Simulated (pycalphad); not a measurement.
CALPHAD calculation (pycalphad, COST 507 light-alloy database (1999)), 1 atm. No gas phase is included, though pure Mg would boil below 1377 °C. The data set is of 1999 and partly superseded. Not assessed as a whole: an extrapolation from subsystems, which can miss ternary compounds. Diffusion is slow at the low end, where real alloys seldom reach equilibrium.

Al-12.95Fe-11.7Cu-2.661Mg (wt.%): equilibrium cooling sequence

```tsv
T (°C)	phases above	phases below
1016.5	LIQUID	AL13FE4 + LIQUID
588.3	AL13FE4 + LIQUID	AL13FE4 + FCC_A1 + LIQUID
513.0	AL13FE4 + FCC_A1 + LIQUID	AL13FE4 + ALCU_THETA + FCC_A1 + LIQUID
502.9	AL13FE4 + ALCU_THETA + FCC_A1 + LIQUID	AL13FE4 + ALCU_THETA + FCC_A1 + SPHASE
```

Changes were sought between steps of 50 K, so a narrower field can be missed.

Database names, with the compositions (at.%) that they take in these runs: AL13FE4: Al 76 Fe 24; ALCU_THETA: Al 67 Cu 32; SPHASE: Al 50 Cu 25 Mg 25. FCC_A1 is fcc.
